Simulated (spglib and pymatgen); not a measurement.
Simulated powder pattern, Fe Kα, λ = 1.93735 Å (kinematic, ideal powder, no thermal factors, no anomalous dispersion; the 14 strongest lines at most, above 1 %, up to 2θ = 90°):

```
2θ (°)  I/Imax (%)
------  ----------
29.08          9.2
29.24           16
41.35           24
41.71          100
42.30           24
51.35           11
52.15           12
60.27           15
60.64           25
69.98          7.8
75.65           14
75.73           10
76.37           11
76.95           22
```

To which candidate does the pattern belong?
A. CdSeO3, P2₁/c (No. 14), a = 5.7601 Å, b = 12.9340 Å, c = 8.6620 Å, α = γ = 90.00°, β = 101.45°
B. CaTiO3, Pnma (No. 62), a = 5.4628 Å, b = 7.6364 Å, c = 5.3720 Å, α = β = γ = 90.00°
C. BaTiO3, C222₁ (No. 20), a = 5.7768 Å, b = 9.9505 Å, c = 14.0190 Å, α = β = γ = 90.00°
D. TiCdO3, Pnma (No. 62), a = 5.4866 Å, b = 7.7181 Å, c = 5.3697 Å, α = β = γ = 90.00°

D, TiCdO3, Pnma (No. 62), a = 5.4866 Å, b = 7.7181 Å, c = 5.3697 Å, α = β = γ = 90.00°

Other candidates: CdSeO3, DFT-relaxed, Materials Project mp-559203; BaTiO3, DFT-relaxed, Materials Project mp-558125; CaTiO3, DFT-relaxed, Materials Project mp-4019.

The structure is the DFT-relaxed one (GGA, GGA+U or r2SCAN) of Materials Project entry mp-14550. (spglib and pymatgen; tolerance 0.01 Å.)
